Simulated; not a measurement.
# Is the response still linear at 0.3 V/Å? 2H-WOS under WGe2N4, AB

The dipole of a slab grows in proportion to a weak field along its normal. Does the weak-field slope carry to a strong field?

**Method.** Plane waves with PAW datasets (the program's set soft_2), LDA; atoms held at their relaxed places, 18 Å of vacuum, dipole correction, cell area 7.60 Å², 18×18 k-points, smearing 0.05 eV. Without field the slab has a gap of 0.67 eV.

| run | field (V/Å) | dipole (e·Å) |
| --- | --- | --- |
| run 1 | −0.05 | −0.09298 |
| run 2 | 0.00 | −0.06657 |
| run 3 | 0.05 | −0.04002 |
| run 4 | 0.10 | −0.01314 |
| run 5 | 0.30 | ? |

Q: Estimate the withheld value from the rows shown.

A least-squares line through the 4 rows shown has slope 0.532140 and intercept −0.066481; no row lies more than 0.00015 e·Å off it. A perfect conductor with that slope would be 180.95 × 0.53214 / 7.60 = 12.67 Å thick. At 0.30 it gives 0.532140 × 0.30 + (−0.066481) = 0.09316 e·Å, beyond the rows fitted. Rounding and scatter of the rows alone allow about ±0.00054 e·Å there.

The run itself gives 0.10101 e·Å: a miss of +0.00785 e·Å. That is 4.9 % of the induced dipole, a departure from the straight line; meanwhile the gap has gone from 0.67 eV to 0.22 eV.

Caveats: Ions are held, so this is the electronic response. Of the series that stay linear within 1 %, this collection keeps about one in seven, and it keeps all that bend. In the strongest field, at least, the program warns that the far vacuum lies low against the Fermi level, so charge may spill into it, by an amount that depends on the cell's height. Spin-orbit coupling is left out, which changes the bands of elements this heavy.

Measured cost of this study's runs, whether or not they are used above (LDA, Ge2W2SN4O, 10 atoms, cutoff 420 eV), all on 4 threads of Arm Neoverse V1, shared host:

| run | k-mesh | runs | wall time |
| --- | --- | --- | --- |
| cell relaxation | 12×12×1 | 1 | 3.2 min |
| SCF, bands and DOS | 18×18×1 | 2 | 62 to 68 s each |
| SCF and bands | 18×18×1 | 4 | 40 to 42 s each |
